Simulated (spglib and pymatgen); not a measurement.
**Ca(PRh)2 in I4/mmm**

Space group I4/mmm (No. 139); a = b = 4.016 Å, c = 9.667 Å, α = β = γ = 90.00°

| atom | site | symmetry | x | y | z |
|---|---|---|---|---|---|
| Ca | 2a | 4/mmm | 0.0000 | 0.0000 | 0.0000 |
| P | 4e | 4mm | 0.0000 | 0.0000 | 0.3845 |
| Rh | 4d | -4m2 | 0.0000 | 0.5000 | 0.2500 |

How many optical modes are there at Γ, of which symmetry, and which show in IR and Raman spectra?

Point group 4/mmm, 5 atoms in the primitive cell, 15 modes. Γ = A1g + B1g + 2Eg + 3A2u + 3Eu. Acoustic: A2u + Eu. IR active: 2A2u + 2Eu. Raman active: A1g + B1g + 2Eg. Silent: none. (Labels as in phonopy's character tables, standard setting.)

State what symmetry allows for the dielectric, piezoelectric and elastic tensors.


| Property | Result |
|---|---|
| Point group | 4/mmm |
| Centre of inversion | yes |
| Chiral (Sohncke) group | no |
| Spontaneous polarisation | forbidden |
| Dielectric tensor | 2 independent; non-zero ε11, ε22, ε33 |
| Piezoelectric tensor | all zero |
| Elastic tensor | 6 independent; non-zero C11, C12, C13, C22, C23, C33, C44, C55, C66 |

(Cartesian frame: a along x, b in the xy plane; Voigt indices.)

The structure is the DFT-relaxed one (GGA, GGA+U or r2SCAN) of Materials Project entry mp-8580. Worked out with spglib and pymatgen to 0.01 Å.
